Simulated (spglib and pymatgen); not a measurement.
# Na$_{5}$Nd$_{4}$Ge$_{4}$O$_{16}$F: a form to analyse

Na₅Nd₄Ge₄O₁₆F: tetragonal, a = 12.1832 Å, b = 12.1832 Å, c = 5.7403 Å, α = 90.00°, β = 90.00°, γ = 90.00°.

Question: Compute d for (3 -1 -2) and (0 -1 2) and their interplanar angle.

Answer: d(3 -1 -2) = 2.302 Å, d(0 -1 2) = 2.794 Å, angle between normals 137.5°; both lie in the zone [-4 -6 -3].

Question: Give the spacings of the planes (213) and (0 2 -1) and the angle between them.

Answer: d(213) = 1.805 Å, d(0 2 -1) = 4.178 Å, angle between normals 125.8°; both lie in the zone [-7 2 4].

Question: Give the spacings of the planes (2 3 -1) and (0 1 -1) and the angle between them.

Answer: d(2 3 -1) = 2.912 Å, d(0 1 -1) = 5.193 Å, angle between normals 40.1°; both lie in the zone [-1 1 1].

Structure: Materials Project mp-1192544, relaxed with DFT. Analysis: spglib and pymatgen, 0.01 Å.
